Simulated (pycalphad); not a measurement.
Source of the numbers: pycalphad with the COST 507 light-alloy database (1999); pressure 1 atm. The data set is of 1999 and partly superseded. Phase fractions are per mole of atoms.

Question: Give the equilibrium state of Cu-50.2Y (at.%) at 1000 K.

Answer: CUY, fraction 0.996, with 50.0 Y at.%; HCP_A3, fraction 0.004, with >99.99 Y at.%.

Question: Give the equilibrium state of Cu-50.2Y (at.%) at 1200 K.

Answer: 
```
T = 1200.00 K, P = 101325 Pa, N = 1 mol of atoms
G = -87219 J/mol, H = 3946 J/mol, S = 75.97 J/(mol K)  (SER reference)
chemical potentials (J/mol): Cu -93011, Y -81473
phase             fraction      x(Cu)       x(Y)
CUY                 0.9599     0.5000     0.5000
LIQUID              0.0401     0.4501     0.5499
```

Database names, with the compositions (at.%) that they take in these runs: CUY: Cu 50 Y 50. HCP_A3 is hcp.
